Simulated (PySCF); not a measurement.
Isomers of C3H4Si2. All species are isolated molecules in the gas phase. Strings in code marks are SMILES.

Quantity: electronic energy of isomers of C3H4Si2 relative to `[SiH2]=C=C=C=[SiH2]`, in kJ/mol.

Case: `C=[si]1c2c1[SiH2]2`. Geometry of `[si]1(=C)c2c1[SiH2]2` (neutral, multiplicity 1, Å):

```xyz
9

C      2.5684    -0.4671    -0.3898
Si     0.9172    -0.1681    -0.3039
C     -0.5582     0.7576    -0.5358
C     -0.7577    -0.5234     0.0909
Si    -2.2696     0.4091    -0.1387
H      3.2421     0.2598    -0.8226
H      2.9850    -1.3915    -0.0138
H     -3.2154     0.0350    -1.2041
H     -2.9132     1.0711     1.0089
```

Question: Predict the electronic energy of isomers of C3H4Si2 relative to `[SiH2]=C=C=C=[SiH2]` from PBE-D3(BJ)/def2-TZVP // ωB97X-D3(BJ)/def2-TZVP (PySCF).

Answer: 49.6 kJ/mol.
